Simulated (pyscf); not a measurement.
Single points on ωB97X-D3(BJ)/def2-SVP structures (PySCF, gas phase).

For the elementary gas-phase step H₂N–B(NH₂)–NH₂ + boron trichloride (Cl–B(Cl)–Cl) → H₂N–B(NH₂)–NH–B(Cl)–Cl + hydrogen chloride (HCl) (singlet surface; H–N, B–Cl broken, B–N, Cl–H formed), what barrier and reaction energy does ωB97M-D3(BJ)/def2-TZVP give, measured from the separated reactants?

ΔE‡ = 2.5 kcal/mol, ΔE = -12.5 kcal/mol. Zero-point energy shifts the barrier by +0.7 kcal/mol. It is a four-centre exchange, with an imaginary mode of 630i cm⁻¹. On the reactant side the descent ends in an adduct with a B–N contact, 29.0 kcal/mol under the separated species and 31.8 kcal/mol under the saddle at ωB97X-D3(BJ)/def2-TZVP. What is counted as formed (B–N) is already present as a longer contact in the reactant adduct; forming that adduct is a step of its own. One saddle was located; it need not be the lowest between these sides.
